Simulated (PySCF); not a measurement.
Acid–base and redox partners of [SiH3][SiH3]. Gas-phase values, no solvent. Strings in code marks are SMILES.

Quantity: vertical detachment energy (energy after one electron is removed minus that of the parent at the parent's geometry), in eV.

Case: `[SiH2-][SiH3]`. Geometry of `[SiH3][SiH2-]` (charge -1, multiplicity 1, Å):

```xyz
7

Si    -1.4092    -0.5101     0.6410
Si     0.7981    -0.0241    -0.0408
H     -1.9140    -0.6497    -0.7962
H     -1.7849     0.9667     0.7741
H      1.0870     0.9941    -1.1127
H      1.5445    -1.2269    -0.5473
H      1.6784     0.4501     1.0818
```

Predict the vertical detachment energy (energy after one electron is removed minus that of the parent at the parent's geometry) from CAM-B3LYP-D3(BJ)/def2-TZVPD (PySCF).

2.38 eV.
